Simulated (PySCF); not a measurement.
Gas-phase reaction: 2 CH₃SiH ⇌ (CH₃)₂SiH₂ + Si

Method: PySCF energies plus ideal-gas RRHO corrections (1 bar). † marks an energy on the PBE0/def2-TZVP geometry and frequencies. CCSD(T) freezes the core. Open shells (unrestricted): Si (multiplicity 3); the rest are closed-shell singlets. Spin-orbit splitting is ignored; it lowers the true energy and changes the entropy of Si. CH₃SiH: computed as isolated molecules; such fragments, hydroxides, amides, oligomers or adducts are transient or little studied in the gas. CCSD(T) isn't extrapolated to the basis-set limit.

PBE0/def2-QZVP† gives ΔH°(298 K) = -63 kJ.

What do CCSD(T)/def2-TZVPP†, ωB97X-V/def2-TZVP†, ωB97M-V/def2-TZVP† give?

CCSD(T)/def2-TZVPP†: -60 kJ; ωB97X-V/def2-TZVP†: -54 kJ; ωB97M-V/def2-TZVP†: -38 kJ. For scale, ΔH°(298 K) is -63 kJ at this level, -38 kJ at ωB97M-V/def2-TZVP†, and runs from -138 to 58 kJ over the 20 levels computed.
